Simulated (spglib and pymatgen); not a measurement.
Space group P4/nmm, origin choice 1 (No. 129); a = b = 4.1229 Å, c = 9.4076 Å, α = β = γ = 90.00°

| atom | site | symmetry | x | y | z |
|---|---|---|---|---|---|
| Nd | 2c | 4mm | 0.0000 | 0.5000 | 0.3767 |
| Cu | 2a | -4m2 | 0.0000 | 0.0000 | 0.0000 |
| Te | 2c | 4mm | 0.5000 | 0.0000 | 0.1795 |
| O | 2b | -4m2 | 0.5000 | 0.5000 | 0.5000 |

The cell is strained by +2 % along [010]; perpendicular directions and fractional coordinates are kept.

Problem. Which space group has the crystal after this change?

Solution. Orthorhombic, point group mmm (order 8, from 16), Pearson symbol oP8. (No energy is implied.) Sites in one of the equivalent settings:

Space group Pmmn, origin choice 1 (No. 59); a = 4.123 Å, b = 4.205 Å, c = 9.408 Å, α = 90.00°, β = 90.00°, γ = 90.00°

```csv
atom,site,symmetry,x,y,z
Nd,2b,mm2,0.0000,0.5000,0.3767
Cu,2a,mm2,0.0000,0.0000,0.0000
Te,2b,mm2,0.5000,0.0000,0.1796
O,2a,mm2,0.5000,0.5000,0.5000
```

Structure: Materials Project mp-974307, relaxed with DFT. By spglib and pymatgen, symprec 0.01 Å.
